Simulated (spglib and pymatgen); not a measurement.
**Mn₃C: one structure**

```
CELL_PARAMETERS angstrom
      4.93946     0.00000     0.00000
      0.00000     6.70420     0.00000
      0.00000     0.00000     4.43668
ATOMIC_POSITIONS crystal
  Mn 0.68543 0.06584 0.34211
  Mn 0.31457 0.93416 0.65789
  Mn 0.81457 0.93416 0.84211
  Mn 0.18543 0.06584 0.15789
  Mn 0.18543 0.43416 0.15789
  Mn 0.81457 0.56584 0.84211
  Mn 0.31457 0.56584 0.65789
  Mn 0.68543 0.43416 0.34211
  Mn 0.53140 0.25000 0.83956
  Mn 0.46860 0.75000 0.16044
  Mn 0.96860 0.75000 0.33956
  Mn 0.03140 0.25000 0.66044
  C  0.87841 0.25000 0.06561
  C  0.12159 0.75000 0.93439
  C  0.62159 0.75000 0.56561
  C  0.37841 0.25000 0.43439
```

Task: Convert this structure to an XYZ file.

Result: 
```xyz
16
Lattice="4.9395 0.0000 0.0000 0.0000 6.7042 0.0000 0.0000 0.0000 4.4367" Properties=species:S:1:pos:R:3 pbc="T T T"
Mn     3.3857     0.4414     1.5178
Mn     1.5538     6.2628     2.9188
Mn     4.0235     6.2628     3.7362
Mn     0.9159     0.4414     0.7005
Mn     0.9159     2.9107     0.7005
Mn     4.0235     3.7935     3.7362
Mn     1.5538     3.7935     2.9188
Mn     3.3857     2.9107     1.5178
Mn     2.6248     1.6761     3.7249
Mn     2.3146     5.0282     0.7118
Mn     4.7844     5.0282     1.5065
Mn     0.1551     1.6761     2.9302
C      4.3389     1.6761     0.2911
C      0.6006     5.0282     4.1456
C      3.0703     5.0282     2.5094
C      1.8691     1.6761     1.9272
```

Structure: Materials Project mp-1188188, relaxed with DFT. (spglib and pymatgen; tolerance 0.01 Å.)
